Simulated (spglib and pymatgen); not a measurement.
Space group Fm-3m (No. 225); a = b = c = 9.857 Å, α = β = γ = 90.00°

```json
[
 {"atom": "Tl", "site": "8c", "symmetry": "-43m", "x": "0.2500", "y": "0.2500", "z": "0.2500"},
 {"atom": "Mo", "site": "4a", "symmetry": "m-3m", "x": "0.0000", "y": "0.0000", "z": "0.0000"},
 {"atom": "Cl", "site": "24e", "symmetry": "4m.m", "x": "0.0000", "y": "0.0000", "z": "0.2416"}
]
```

Problem. Decompose the zone-centre vibrations into irreducible representations and say which are IR or Raman active.

Solution. Point group m-3m, 9 atoms in the primitive cell, 27 modes. Γ = A1g + Eg + T1g + 2T2g + 4T1u + T2u. Acoustic: T1u. IR active: 3T1u. Raman active: A1g + Eg + 2T2g. Silent: T1g + T2u. (Labels as in phonopy's character tables, standard setting.)

The structure is the DFT-relaxed one (GGA, GGA+U or r2SCAN) of Materials Project entry mp-29562. Worked out with spglib and pymatgen to 0.01 Å.
